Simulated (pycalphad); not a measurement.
# Freezing of Al-Zn-Sn alloys with rising Zn

Source of the numbers: pycalphad with the COST 507 light-alloy database (1999); pressure 1 atm. These are 1990s assessments: newer ones move some temperatures and phases. Amounts are mole fractions of atoms.

Scheil-Gulliver runs (no diffusion in the solid, steps of 2 K) beside full equilibrium.

| alloy | liquidus (°C) | Scheil, half solid (°C) | Scheil, 80 % solid (°C) | Scheil, invariant end (°C) | liquid left at that end | equilibrium solidus (°C) |
|---|---|---|---|---|---|---|
| Al-2.032Zn-37.44Sn (wt.%) | 606 | 588 | 529 | 197 | 0.05 | 220 |
| Al-3.999Zn-37.01Sn (wt.%) | 602 | 582 | 510 | 197 | 0.10 | 212 |
| Al-5.921Zn-36.58Sn (wt.%) | ___ | ___ | ___ | 197 | 0.14 | ___ |
| Al-7.815Zn-36.16Sn (wt.%) | 596 | 571 | 469 | 197 | 0.14 | 199 |
| Al-11.46Zn-35.35Sn (wt.%) | 589 | 560 | 415 | 197 | 0.14 | 198 |
| Al-14.94Zn-34.57Sn (wt.%) | 583 | 549 | 329 | 197 | 0.14 | 198 |

Question: What belongs in the gaps?

Answer: 
- Al-5.921Zn-36.58Sn (wt.%), liquidus (°C): 599
- Al-5.921Zn-36.58Sn (wt.%), Scheil, half solid (°C): 576
- Al-5.921Zn-36.58Sn (wt.%), Scheil, 80 % solid (°C): 491
- Al-5.921Zn-36.58Sn (wt.%), equilibrium solidus (°C): 205
